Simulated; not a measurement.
**CrGe₂ in I4/mmm**

Space group I4/mmm (No. 139); a = b = 3.2310 Å, c = 8.0636 Å, α = β = γ = 90.00°

```json
[
 {"atom": "Cr", "site": "2a", "symmetry": "4/mmm", "x": "0.0000", "y": "0.0000", "z": "0.0000"},
 {"atom": "Ge", "site": "4e", "symmetry": "4mm", "x": "0.0000", "y": "0.0000", "z": "0.3405"}
]
```

Problem. Generate every atomic position in the conventional cell.

Solution. 6 atoms, in fractional coordinates:

```csv
atom,x,y,z
Cr,0.0000,0.0000,0.0000
Cr,0.5000,0.5000,0.5000
Ge,0.0000,0.0000,0.3405
Ge,0.0000,0.0000,0.6595
Ge,0.5000,0.5000,0.1595
Ge,0.5000,0.5000,0.8405
```

Cell and atoms are relaxed ones (PBE, not spin-polarised, no dispersion term). The cell is a decorated prototype, which may or may not be a known phase. Worked out with spglib and pymatgen to 0.01 Å.
